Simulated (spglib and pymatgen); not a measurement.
This cell was written in a non-standard basis with a shifted origin.

```
Dy2InAu2
1.0
    0.00000     0.00000     3.72118
   -7.89529     0.00000     0.00000
   -7.89529    -7.89529     3.72118
Au Dy In
4 4 2
Direct
  0.13624   0.57119   0.63631
  0.63624   0.82805   0.13631
  0.37938   0.31433   0.39317
  0.87938   0.57119   0.89317
  0.33790   0.23137   0.93465
  0.83790   0.57119   0.43465
  0.17772   0.57119   0.09483
  0.67772   0.91101   0.59483
  0.00781   0.07119   0.76474
  0.50781   0.07119   0.26474
```

Q: Reduce this cell to its standard setting and name the space group.

A: Tetragonal, point group 4/mmm, Pearson symbol tP10; the primitive cell holds 10 atoms. Sites, in one of the equivalent choices of origin:

Space group P4/mbm (No. 127); a = 7.895 Å, b = 7.895 Å, c = 3.721 Å, α = 90.00°, β = 90.00°, γ = 90.00°

```csv
atom,site,symmetry,x,y,z
Dy,4h,m.2m,0.1699,0.3301,0.5000
In,2a,4/m..,0.0000,0.0000,0.0000
Au,4g,m.2m,0.3716,0.1284,0.0000
```

Structure: Materials Project mp-21866, relaxed with DFT. (spglib and pymatgen; tolerance 0.01 Å.)
